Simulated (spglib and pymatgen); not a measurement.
The cell below is in an arbitrary setting: basis, origin, orientation and order of atoms are not standard.

```
Ta3NO6
1.0
   -7.92919    -2.34244    -7.85632
   -1.15387     7.11622   -10.27149
   -4.74290    -2.80542    -9.98577
N O Ta
3 18 9
Cartesian
 -1.87321   1.74129  -6.67945
-11.77305   2.60328 -25.17893
 -8.39374   3.73929 -16.87055
 -6.92456  -0.83392 -13.67792
 -7.55065  -1.27648 -11.01965
 -4.08002   2.21813 -10.08518
 -5.85345   3.06764 -16.42236
 -7.62085   1.44582 -15.21544
 -9.40214   1.83716 -21.46477
 -5.49049  -1.84091  -7.81430
 -8.99735  -3.15809 -12.77526
 -9.16087  -0.44194 -17.10935
 -5.56152   0.81191 -11.99623
 -4.80878  -1.29636 -10.41153
-11.44704   0.16802 -20.66277
 -8.04029   3.50961 -19.79063
 -6.15767   3.19773 -13.40697
 -1.52211  -0.39137  -2.19154
 -3.22539   0.07651  -8.34078
 -3.60487   0.21527  -5.43988
 -7.40829   1.21122 -18.34527
 -5.84327  -1.00098 -12.02367
 -7.87365  -0.37399 -15.19804
 -7.15198   3.43656 -14.94668
 -5.11969   2.72440 -11.75092
 -3.06810   2.09856  -8.54505
 -9.97425  -2.78326 -14.31848
 -7.09443   3.03623 -18.27242
 -9.11355   3.64630 -21.42628
-11.74844  -4.07388 -16.69261
```

Question: Find the space group, the conventional cell and the occupied Wyckoff positions.

Answer: Monoclinic, point group m, Pearson symbol mS60; the primitive cell holds 30 atoms. Sites, in one of the equivalent choices of origin:

Space group Cm (No. 8); a = 20.753 Å, b = 3.860 Å, c = 11.940 Å, α = γ = 90.00°, β = 120.00°

| atom | site | symmetry | x | y | z |
|---|---|---|---|---|---|
| Ta | 2a | m | 0.0002 | 0.0000 | 0.0000 |
| Ta | 2a | m | 0.3156 | 0.5000 | 0.9972 |
| Ta | 2a | m | 0.1831 | 0.0000 | 0.9985 |
| Ta | 2a | m | 0.4194 | 0.5000 | 0.3659 |
| Ta | 2a | m | 0.0803 | 0.0000 | 0.6267 |
| Ta | 2a | m | 0.1042 | 0.0000 | 0.3726 |
| Ta | 2a | m | 0.3918 | 0.5000 | 0.6270 |
| Ta | 2a | m | 0.2087 | 0.5000 | 0.6303 |
| Ta | 2a | m | 0.2901 | 0.0000 | 0.3679 |
| N | 2a | m | 0.3284 | 0.5000 | 0.4100 |
| N | 2a | m | 0.1726 | 0.0000 | 0.5958 |
| N | 2a | m | 0.0241 | 0.0000 | 0.4182 |
| O | 2a | m | 0.1281 | 0.5000 | 0.4185 |
| O | 2a | m | 0.3750 | 0.0000 | 0.5864 |
| O | 2a | m | 0.4017 | 0.0000 | 0.3745 |
| O | 2a | m | 0.0978 | 0.5000 | 0.6286 |
| O | 2a | m | 0.2072 | 0.0000 | 0.3859 |
| O | 2a | m | 0.2957 | 0.5000 | 0.6226 |
| O | 2a | m | 0.2519 | 0.5000 | 0.8085 |
| O | 2a | m | 0.2462 | 0.0000 | 0.1896 |
| O | 2a | m | 0.2906 | 0.0000 | 0.9968 |
| O | 2a | m | 0.2090 | 0.5000 | 0.0010 |
| O | 2a | m | 0.0986 | 0.0000 | 0.0113 |
| O | 2a | m | 0.4004 | 0.5000 | 0.9857 |
| O | 2a | m | 0.4760 | 0.5000 | 0.5858 |
| O | 2a | m | 0.1277 | 0.0000 | 0.8111 |
| O | 2a | m | 0.3706 | 0.5000 | 0.1857 |
| O | 2a | m | 0.4990 | 0.0000 | 0.9991 |
| O | 2a | m | 0.4522 | 0.5000 | 0.8046 |
| O | 2a | m | 0.0493 | 0.0000 | 0.1940 |

The structure is the DFT-relaxed one (GGA, GGA+U or r2SCAN) of Materials Project entry mp-1193678. Worked out with spglib and pymatgen to 0.01 Å.
